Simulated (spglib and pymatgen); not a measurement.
# HoPO$_{4}$: one structure

```cif
data_Ho4O16P4
_chemical_formula_sum 'Ho4 P4 O16'
_space_group_name_H-M_alt 'I41/amd :1'
_space_group_IT_number 141
_space_group_name_Hall 'I 4bw 2bw -1bw'
_cell_length_a 6.84645
_cell_length_b 6.84645
_cell_length_c 6.00048
_cell_angle_alpha 90.000
_cell_angle_beta 90.000
_cell_angle_gamma 90.000
loop_
_atom_site_label
_atom_site_type_symbol
_atom_site_symmetry_multiplicity
_atom_site_Wyckoff_symbol
_atom_site_fract_x
_atom_site_fract_y
_atom_site_fract_z
_atom_site_occupancy
Ho1 Ho 4 b 0.00000 0.00000 0.50000 1
P1 P 4 a 0.00000 0.00000 0.00000 1
O1 O 16 h 0.17547 0.00000 0.15981 1
```

**Question.** Which lines does a powder of this crystal give with Co Kα radiation (λ = 1.79026 Å)?

**Answer.** Simulated powder pattern, Co Kα, λ = 1.79026 Å (kinematic, ideal powder, no thermal factors, no anomalous dispersion; the 30 strongest lines at most, above 1 %, up to 2θ = 90°):

| 2θ (°) | I/Imax (%) | hkl |
|---|---|---|
| 22.88 | 62 | (101) |
| 30.32 | 100 | (200) |
| 38.32 | 28 | (211) |
| 41.10 | 68 | (112) |
| 43.41 | 21 | (220) |
| 46.75 | 3.0 | (202) |
| 49.62 | 21 | (301) |
| 55.58 | 14 | (103) |
| 59.27 | 21 | (321) |
| 61.31 | 53 | (312) |
| 63.06 | 14 | (400) |
| 64.63 | 10 | (213) |
| 68.02 | 6.7 | (411) |
| 71.56 | 12 | (420) |
| 73.04 | 3.4 | (303) |
| 73.27 | 2.6 | (004) |
| 78.08 | 16 | (332) |
| 81.08 | 2.9 | (323) |
| 81.31 | 11 | (204) |
| 84.21 | 9.9 | (431)+(501) |
| 88.95 | 5.2 | (413) |
| 89.18 | 11 | (224) |

The structure is the DFT-relaxed one (GGA, GGA+U or r2SCAN) of Materials Project entry mp-4104. Worked out with spglib and pymatgen to 0.01 Å.
